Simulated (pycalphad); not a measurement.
Effect of Zn content in Mg-Zn-Cu

All values are pycalphad results on the COST 507 light-alloy database (1999) (1 atm), not direct measurements. The database dates from 1999; later assessments differ in places, in temperatures and in the compounds included. Amounts are mole fractions of atoms.

One of these alloys has its liquidus at 582 °C, its solidus at 440 °C, and holds HCP_A3 0.87, LAVES_C15 0.11, CUMG2 0.03 at 227 °C. Which?
(A) Mg-21.89Zn-9.185Cu (wt.%)
(B) Mg-8.987Zn-10.05Cu (wt.%)
(C) Mg-11.75Zn-9.863Cu (wt.%)
(D) Mg-30.72Zn-8.594Cu (wt.%)

B, Mg-8.987Zn-10.05Cu (wt.%). The others: Mg-11.75Zn-9.863Cu (wt.%), liquidus 572, solidus 446; Mg-21.89Zn-9.185Cu (wt.%), liquidus 526, solidus 415; Mg-30.72Zn-8.594Cu (wt.%), liquidus 476, solidus 400

Database names, with the compositions (at.%) that they take in these runs: LAVES_C15: Zn 32-45 Mg 33 Cu 22-34; CUMG2: Mg 67 Cu 33. HCP_A3 is hcp.
